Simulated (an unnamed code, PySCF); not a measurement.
The pair A = AsH3 (SMILES [AsH3]) (first 4 atoms), B = CH3I (SMILES CI); geometry from B3LYP-D3(BJ)/def2-TZVP.
(charge 0, multiplicity 1):
```xyz
9

As    -0.023    -0.341     0.752
H     -0.506    -1.782     0.824
H      0.135    -0.397    -0.766
H     -1.441     0.203     0.653
C      0.953     0.366     4.566
I     -1.026    -0.491     4.575
H      1.255     0.446     3.528
H      0.887     1.337     5.042
H      1.598    -0.306     5.121
```

Correlated levels freeze the cores. Filled d and f shells under p-block atoms count as core. CBS: X⁻³ extrapolation of the correlation energy, Hartree–Fock from the larger set.

The values were computed with the unnamed code; PySCF for the dispersion terms. Each number belongs to the level named beside it. In def2 rows elements past Kr take small-core potentials, without spin–orbit coupling.

The monomers are drawn apart, rigid, along the line of their centres of mass. Counterpoise-corrected interaction energies (kcal/mol):

| level | R = 5.501 Å | R = 7.083 Å |
|---|---|---|
| PBE/def2-TZVPPD | -0.3602 | -0.0782 |
| PBE-D3(BJ)/def2-TZVPPD | -0.6974 | -0.1535 |
| wB97M-V/def2-TZVPPD | -0.5545 | -0.1353 |
| CCSD(T)/CBS(def2-SVPD, def2-TZVPPD) | -0.5567 | -0.1404 |

Task: R is the distance of the centres of mass. Find the local exponent m of E ∝ R⁻ᵐ between the two points.

Result: 
m = ln(E₁/E₂)/ln(R₂/R₁): PBE/def2-TZVPPD 6.0; PBE-D3(BJ)/def2-TZVPPD 6.0; wB97M-V/def2-TZVPPD 5.6; CCSD(T)/CBS(def2-SVPD, def2-TZVPPD) 5.4. For scale, two fixed dipoles give m = 3, dipole and quadrupole 4, quadrupoles 5, and dispersion or dipole-induced dipole 6 at long range; at these distances several terms mix, and what is left of overlap and damping shifts m, so it need not match one of them.
